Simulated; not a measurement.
Input (RI-MP2/aug-cc-pV(Q+d)Z):
A basis named .json is the Basis Set Exchange file of that set.

Input for the program:
```yaml
crystal:
  periodic: [false, false, false]
  atoms:
    - {symbol: Si, position_ang: [-0.33090018, -0.00113587, 0.04276490]}
    - {symbol: F, position_ang: [-0.93079708, 1.41535415, -0.28043517]}
    - {symbol: F, position_ang: [-1.00348290, -1.05636039, -0.90850385]}
    - {symbol: F, position_ang: [-0.69092882, -0.36800522, 1.52821595]}
    - {symbol: Cl, position_ang: [1.66232245, 0.00570619, -0.21483535]}
basis:
  gaussian:
    orbitals: aug-cc-pV_Q+d_Z.json
    fitting: {mean_field: def2-universal-jkfit, correlation: aug-cc-pVQZ-RIFIT.json}
total_charge: 1
magnetization: {spin_polarized: true, initial_magnetization: 1}
correlation: {method: mp2, electrons: outside_noble_gas}
```

Output:

```
Functional definition: HF
integrals: 0.84 GiB planned
487 factors; integrals over basis functions are off by at most 1.5e0 eV
0.79 GiB of device memory are held for the factors and their scratch space
mean field: 1.81 GiB planned
mean field evaluation 1: about -28476.5632 eV, gradient 4.9e1 eV
mean field evaluation 2: about -28481.1030 eV, gradient 3.4e1 eV
mean field evaluation 4: about -28483.9487 eV, gradient 7.8e-1 eV
mean field evaluation 8: about -28481.7729 eV, gradient 1.3e1 eV
mean field evaluation 16: about -28483.9544 eV, gradient 4.1e-2 eV
mean field evaluation 32: about -28483.9544 eV, gradient 6.2e-6 eV
mean field evaluation 64: about -28483.9544 eV, gradient 3.4e-5 eV
mean field -28483.95439996 eV, -1046.7660170809 hartree, gradient 2.4e-6 eV, S^2 0.761157; 5 other end points of the search recorded, 0 dependent functions left out
13 core orbitals not correlated
892 factors; their error is unknown
reference -28483.95439996 eV, -1046.7660170809 hartree; 16, 15 occupied and 389, 390 virtual orbitals, 892 factors
second order -30.38843235 eV of doubles, -0.00000000 eV of singles
Total energy: -28514.34283231 eV, -1047.8827713718 hartree
```

This state (charge 1, doublet) is run at the relaxed geometry of the species with charge 0 and multiplicity 1.
